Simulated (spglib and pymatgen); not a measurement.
```cif
data_Cu18P6
_chemical_formula_sum 'Cu18 P6'
_space_group_name_H-M_alt 'P-3c1'
_space_group_IT_number 165
_space_group_name_Hall '-P 3 2"c'
_cell_length_a 6.95793
_cell_length_b 6.95793
_cell_length_c 7.14841
_cell_angle_alpha 90.000
_cell_angle_beta 90.000
_cell_angle_gamma 120.000
loop_
_atom_site_label
_atom_site_type_symbol
_atom_site_symmetry_multiplicity
_atom_site_Wyckoff_symbol
_atom_site_fract_x
_atom_site_fract_y
_atom_site_fract_z
_atom_site_occupancy
Cu1 Cu 12 g 0.38500 0.31722 0.07923 1
Cu2 Cu 4 d 0.33333 0.66667 0.17333 1
Cu3 Cu 2 b 0.00000 0.00000 0.00000 1
P1 P 6 f 0.31966 0.31966 0.75000 1
```

Problem. List the strongest reflections for Ag Kα radiation (λ = 0.560885 Å).

Solution. Simulated powder pattern, Ag Kα, λ = 0.560885 Å (kinematic, ideal powder, no thermal factors, no anomalous dispersion; the 30 strongest lines at most, above 1 %, up to 2θ = 30°):

```json
[
 {"2θ (°)": "5.34", "I/Imax (%)": "4.3", "hkl": "(1 0 -1 0)"},
 {"2θ (°)": "9.00", "I/Imax (%)": "7.3", "hkl": "(0002)"},
 {"2θ (°)": "10.29", "I/Imax (%)": "10", "hkl": "(1 1 -2 1)"},
 {"2θ (°)": "10.47", "I/Imax (%)": "16", "hkl": "(0 1 -1 2)+(1 0 -1 2)"},
 {"2θ (°)": "12.92", "I/Imax (%)": "4.2", "hkl": "(1 1 -2 2)"},
 {"2θ (°)": "13.99", "I/Imax (%)": "61", "hkl": "(2 0 -2 2)+(0 2 -2 2)"},
 {"2θ (°)": "14.15", "I/Imax (%)": "3.2", "hkl": "(2 1 -3 0)"},
 {"2θ (°)": "14.85", "I/Imax (%)": "59", "hkl": "(2 1 -3 1)+(1 2 -3 1)"},
 {"2θ (°)": "16.05", "I/Imax (%)": "100", "hkl": "(3 0 -3 0)"},
 {"2θ (°)": "16.40", "I/Imax (%)": "95", "hkl": "(1 1 -2 3)"},
 {"2θ (°)": "16.79", "I/Imax (%)": "54", "hkl": "(1 2 -3 2)+(2 1 -3 2)"},
 {"2θ (°)": "18.84", "I/Imax (%)": "21", "hkl": "(1 0 -1 4)+(0 1 -1 4)"},
 {"2θ (°)": "19.61", "I/Imax (%)": "3.4", "hkl": "(2 1 -3 3)+(1 2 -3 3)"},
 {"2θ (°)": "19.85", "I/Imax (%)": "5.9", "hkl": "(3 1 -4 1)+(1 3 -4 1)"},
 {"2θ (°)": "21.35", "I/Imax (%)": "3.3", "hkl": "(1 3 -4 2)+(3 1 -4 2)"},
 {"2θ (°)": "23.03", "I/Imax (%)": "12", "hkl": "(2 2 -4 3)"},
 {"2θ (°)": "23.31", "I/Imax (%)": "5.4", "hkl": "(0 4 -4 2)+(4 0 -4 2)"},
 {"2θ (°)": "23.85", "I/Imax (%)": "16", "hkl": "(3 2 -5 1)+(2 3 -5 1)"},
 {"2θ (°)": "24.63", "I/Imax (%)": "4.5", "hkl": "(4 1 -5 0)"},
 {"2θ (°)": "25.13", "I/Imax (%)": "25", "hkl": "(2 3 -5 2)+(3 2 -5 2)"},
 {"2θ (°)": "26.56", "I/Imax (%)": "20", "hkl": "(1 3 -4 4)+(3 1 -4 4)"},
 {"2θ (°)": "26.78", "I/Imax (%)": "7.8", "hkl": "(1 2 -3 5)+(2 1 -3 5)"},
 {"2θ (°)": "27.13", "I/Imax (%)": "5.0", "hkl": "(3 2 -5 3)+(2 3 -5 3)"},
 {"2θ (°)": "27.99", "I/Imax (%)": "5.5", "hkl": "(3 3 -6 0)"},
 {"2θ (°)": "28.18", "I/Imax (%)": "20", "hkl": "(4 0 -4 4)+(0 4 -4 4)"},
 {"2θ (°)": "28.20", "I/Imax (%)": "6.5", "hkl": "(4 1 -5 3)+(1 4 -5 3)"},
 {"2θ (°)": "28.43", "I/Imax (%)": "4.6", "hkl": "(5 0 -5 2)+(0 5 -5 2)"},
 {"2θ (°)": "28.81", "I/Imax (%)": "17", "hkl": "(1 1 -2 6)"},
 {"2θ (°)": "28.88", "I/Imax (%)": "3.7", "hkl": "(2 4 -6 1)+(4 2 -6 1)"},
 {"2θ (°)": "29.96", "I/Imax (%)": "8.2", "hkl": "(4 2 -6 2)+(2 4 -6 2)"}
]
```

Structure: Materials Project mp-359, relaxed with DFT. (spglib and pymatgen; tolerance 0.01 Å.)
